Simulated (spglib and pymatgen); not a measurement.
```cif
data_Br16Cs8Zn4
_chemical_formula_sum 'Cs8 Zn4 Br16'
_space_group_name_H-M_alt 'Pnma'
_space_group_IT_number 62
_space_group_name_Hall '-P 2ac 2n'
_cell_length_a 10.26985
_cell_length_b 7.76227
_cell_length_c 13.57519
_cell_angle_alpha 90.000
_cell_angle_beta 90.000
_cell_angle_gamma 90.000
loop_
_space_group_symop_operation_xyz
  'x, y, z'
  '-x, -y, -z'
  '-x+1/2, -y, z+1/2'
  'x+1/2, y, -z+1/2'
  'x+1/2, -y+1/2, -z+1/2'
  '-x+1/2, y+1/2, z+1/2'
  '-x, y+1/2, -z'
  'x, -y+1/2, z'
loop_
_atom_site_label
_atom_site_type_symbol
_atom_site_symmetry_multiplicity
_atom_site_Wyckoff_symbol
_atom_site_fract_x
_atom_site_fract_y
_atom_site_fract_z
_atom_site_occupancy
Cs1 Cs 4 c 0.13543 0.25000 0.09943 1
Cs2 Cs 4 c 0.02356 0.75000 0.32987 1
Zn1 Zn 4 c 0.23572 0.25000 0.42242 1
Br1 Br 4 c 0.00286 0.25000 0.40039 1
Br2 Br 4 c 0.18913 0.75000 0.09091 1
Br3 Br 8 d 0.17248 0.00305 0.84711 1
```

Question: Decompose the zone-centre vibrations into irreducible representations and say which are IR or Raman active.

Answer: Point group mmm, 28 atoms in the primitive cell, 84 modes. Γ = 13Ag + 8B1g + 13B2g + 8B3g + 8Au + 13B1u + 8B2u + 13B3u. Acoustic: B1u + B2u + B3u. IR active: 12B1u + 7B2u + 12B3u. Raman active: 13Ag + 8B1g + 13B2g + 8B3g. Silent: 8Au. (Labels as in phonopy's character tables, standard setting.)

Structure: Materials Project mp-1193173, relaxed with DFT. (spglib and pymatgen; tolerance 0.01 Å.)
